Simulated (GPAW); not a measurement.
A self-consistent single point of CdS (R3m, 2 atoms in the cell) with GPAW.

Method of the run: PBE, GPAW PAW datasets PBE (gpaw-data 1.0.1) (plane waves; GPAW 25.7.0).

```xyz
2
Lattice="0.0000 2.8954 2.8954 2.8954 0.0000 2.8954 2.8954 2.8954 0.0000" Properties=species:S:1:pos:R:3 pbc="T T T"
Cd     0.0289     0.0289     0.0289
S      1.4477     1.4477     1.4477
```

Reference input (self-consistent single point, DFT PBE, plane waves, GPAW PAW datasets PBE (gpaw-data 1.0.1)): mode = pw; ecut = 600 eV; xc = PBE; kpts = 5 5 5; mesh shift (steps) = 0 0 0; occupations.name = fermi-dirac; occupations.width = 0.02 eV; nbands = -4; convergence.density = 1e-05 e/electron; convergence.bands = -2; symmetry.symmorphic = false; symmetry.tolerance = 0.0005. This run's input differs from it in these lines:

```diff
@@ -14,3 +14,3 @@
             xc='PBE',
-            kpts=(5, 5, 5),
+            kpts={'size': (8, 8, 8), 'gamma': True},
             occupations=FermiDirac(0.02),
```

Log, with long lists cut:

```
     iter     time        total  log10-change:
                         energy   eigst   dens
iter:   1 --:--:--    -6.797328   +0.64
iter:   2 --:--:--    -6.697191   -0.45  -1.13
iter:   3 --:--:--    -6.307704   -1.00  -1.16
iter:   4 --:--:--    -6.304335   -2.46  -1.57
iter:   5 --:--:--    -6.362607   -1.96  -1.56
iter:   6 --:--:--    -6.301683   -2.28  -1.83
iter:   7 --:--:--    -6.301657   -3.76  -2.66
iter:   8 --:--:--    -6.299599c  -3.30  -2.71
iter:   9 --:--:--    -6.299683c  -4.51  -3.18
iter:  10 --:--:--    -6.299685c  -5.23  -3.26
iter:  11 --:--:--    -6.299631c  -5.47  -3.31
iter:  12 --:--:--    -6.299608c  -5.13  -3.38
iter:  13 --:--:--    -6.299608c  -6.50  -4.20
iter:  14 --:--:--    -6.299608c  -7.76c -4.28
iter:  15 --:--:--    -6.299609c  -7.13  -4.29
iter:  16 --:--:--    -6.299608c  -7.46c -4.19
iter:  17 --:--:--    -6.299608c  -8.33c -4.27
iter:  18 --:--:--    -6.299608c  -8.30c -4.25
iter:  19 --:--:--    -6.299608c  -7.65c -4.28
iter:  20 --:--:--    -6.299609c  -7.66c -4.30
   [... 3 lines left out ...]
iter:  24 --:--:--    -6.299609c  -8.88c -4.79
iter:  25 --:--:--    -6.299609c  -8.21c -4.88
iter:  26 --:--:--    -6.299609c  -8.67c -4.99
iter:  27 --:--:--    -6.299609c  -8.99c -4.94
iter:  28 --:--:--    -6.299609c  -8.27c -5.01c
Converged after 28 iterations.

Dipole moment: (-3.267259, -3.267259, -3.267259) |e|*Ang

Energy contributions relative to reference atoms: (reference = -163030.738234)

Kinetic:        +20.748272
Potential:      -18.552180
External:        +0.000000
XC:              -8.637922
Entropy (-ST):   -0.000000
Local:           +0.142222
SIC:             +0.000000
--------------------------
Free energy:     -6.299609
Extrapolated:    -6.299609

Showing only first 2 kpts
 Kpt  Band  Eigenvalues  Occupancy
  0     7      3.84854    2.00000
  0     8      3.84854    2.00000
  0     9      5.01538    0.00000
  0    10     10.31488    0.00000

  1     7      3.14250    2.00000
  1     8      3.63839    2.00000
  1     9      6.60953    0.00000
  1    10      9.80265    0.00000

Fermi level: 4.30286

Gap: 1.167 eV
Transition (v -> c):
  (s=0, k=0, n=8, [0.00, 0.00, 0.00]) -> (s=0, k=0, n=9, [0.00, 0.00, 0.00])
No difference between direct/indirect transitions
Energy (eV): -6.299609

Forces in eV/Ang:
  0 Cd   -0.17822   -0.17822   -0.17822
  1 S     0.17832    0.17832    0.17832

Stress tensor:
    -0.026000    -0.005026    -0.005026
    -0.005026    -0.026000    -0.005026
    -0.005026    -0.005026    -0.026000
Stress (GPa, Voigt): [-4.1657 -4.1657 -4.1657 -0.8053 -0.8053 -0.8053]
```

The run converged in 28 iterations. GPAW prints stress with tension positive. Against the reference run the free energy falls by 4.2 meV/atom, the pressure hardly changes (4.20 to 4.17 GPa), the largest force stays at 0.309 eV/Å and the gap on the mesh moves little (1.163 to 1.167 eV).

The starting cell has typed, rounded lattice constants, without a prior relaxation at this level. Its lattice was rescaled by up to half a per cent. One atom was moved a little off its site on purpose. With a pressure of about 4 GPa the cell is away from its equilibrium volume at this level.

Cost on one core of a shared machine: roughly 60 s.
